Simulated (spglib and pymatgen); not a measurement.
Space group C2/c (No. 15); a = 15.7517 Å, b = 7.5915 Å, c = 10.8620 Å, α = γ = 90.00°, β = 99.40°

```json
[
 {"atom": "Gd", "site": "8f", "symmetry": "1", "x": "0.3009", "y": "0.3760", "z": "0.3194"},
 {"atom": "Gd", "site": "4e", "symmetry": "2", "x": "0.0000", "y": "0.3710", "z": "0.2500"},
 {"atom": "Si", "site": "8f", "symmetry": "1", "x": "0.1573", "y": "0.4633", "z": "0.0240"},
 {"atom": "S", "site": "8f", "symmetry": "1", "x": "0.1421", "y": "0.2443", "z": "0.1407"},
 {"atom": "S", "site": "8f", "symmetry": "1", "x": "0.2170", "y": "0.0663", "z": "0.4129"},
 {"atom": "S", "site": "8f", "symmetry": "1", "x": "0.0668", "y": "0.6670", "z": "0.0351"},
 {"atom": "S", "site": "8f", "symmetry": "1", "x": "0.3550", "y": "0.0950", "z": "0.1697"},
 {"atom": "Br", "site": "4e", "symmetry": "2", "x": "0.0000", "y": "0.0139", "z": "0.7500"}
]
```

Primitive lattice vectors (Å):
```
 7.8758  -3.7958   0.0000
 7.8758   3.7958   0.0000
-1.7741   0.0000  10.7162
```

Task: Compute the reciprocal basis b1, b2, b3 (a_i·b_j = 2π δ_ij).

Result: rows in 1/Å:
```
 0.3989  -0.8277   0.0660
 0.3989   0.8277   0.0660
 0.0000   0.0000   0.5863
```

Zone volume 0.3871 Å⁻³.

Task: Reduce the Γ-centred 4×4×2 Monkhorst–Pack mesh by symmetry and time reversal: how many points are left?

Result: 14 of 32.

The structure is the DFT-relaxed one (GGA, GGA+U or r2SCAN) of Materials Project entry mp-1194050. Worked out with spglib and pymatgen to 0.01 Å.
